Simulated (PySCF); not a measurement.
Gas-phase reaction: 2 C2H5 + 2 CH3CO (acetyl) = 2 C2H4O (ethylene oxide) + C4H8 (cyclic)

Method: PySCF energies (xtb for GFN2) plus ideal-gas RRHO corrections (1 bar). Table values come from the NASA 1993 polynomials. † marks an energy on the PBE0/def2-TZVP geometry and frequencies; other levels use their own. 6-31G* has spherical d functions here. Open shells (unrestricted): C2H5 (multiplicity 2), CH3CO (acetyl) (multiplicity 2); the rest are closed-shell singlets. GFN2 has no spin-polarisation term. B3LYP is the form with VWN-RPA correlation. The table's entry may be an old estimate for C2H5, CH3CO (acetyl), C2H4O (ethylene oxide), C4H8 (cyclic) (not checked at source).

| level | ΔH°(298 K), kJ |
|---|---|
| table | -269.0 |
| B3LYP/6-31G* | -254.1 |
| B3LYP/def2-TZVP† | -218.7 |
| GFN2-xTB | (withheld) |
| HF/6-31G* | -63.5 |
| HF/def2-TZVP† | -50.1 |
| M06-2X/def2-TZVP† | -327.7 |
| PBE/def2-SVP | (withheld) |
| PBE0/def2-TZVP | -286.3 |
| LDA/def2-TZVP† | -417.3 |
| ωB97M-V/def2-TZVP† | (withheld) |
| ωB97X-V/def2-TZVP† | (withheld) |

**Question.** Fill in the missing entries.

**Answer.** 
- GFN2-xTB, ΔH°(298 K), kJ: -726.1
- PBE/def2-SVP, ΔH°(298 K), kJ: -294.5
- ωB97M-V/def2-TZVP†, ΔH°(298 K), kJ: -302.2
- ωB97X-V/def2-TZVP†, ΔH°(298 K), kJ: -308.8
